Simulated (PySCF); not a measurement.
Gas-phase reaction: 4 AlH3.NH3 + 2 AlH → 3 Al2H6 + 4 NH2

Computed with PySCF and rigid-rotor harmonic-oscillator thermochemistry at 1 bar. † marks an energy on the PBE0/def2-TZVP geometry and frequencies. Open shells (unrestricted): NH2 (multiplicity 2); the rest are closed-shell singlets. Adducts (AlH3.NH3) have no counterpoise correction, and HF, PBE, BLYP, B3LYP and PBE0 lack dispersion. AlH3.NH3, Al2H6: computed as isolated molecules; such fragments, hydroxides, amides, oligomers or adducts are transient or little studied in the gas.

BLYP/def2-TZVP† gives ΔH°(298 K) = 669 kJ.

What do ωB97M-V/def2-TZVP†, ωB97X-V/def2-TZVP†, M06-2X/def2-TZVP† give?

ωB97M-V/def2-TZVP†: 725 kJ; ωB97X-V/def2-TZVP†: 676 kJ; M06-2X/def2-TZVP†: 735 kJ. For scale, ΔH°(298 K) is 669 kJ at this level, 725 kJ at ωB97M-V/def2-TZVP†, and runs from 426 to 865 kJ over the 19 levels computed.
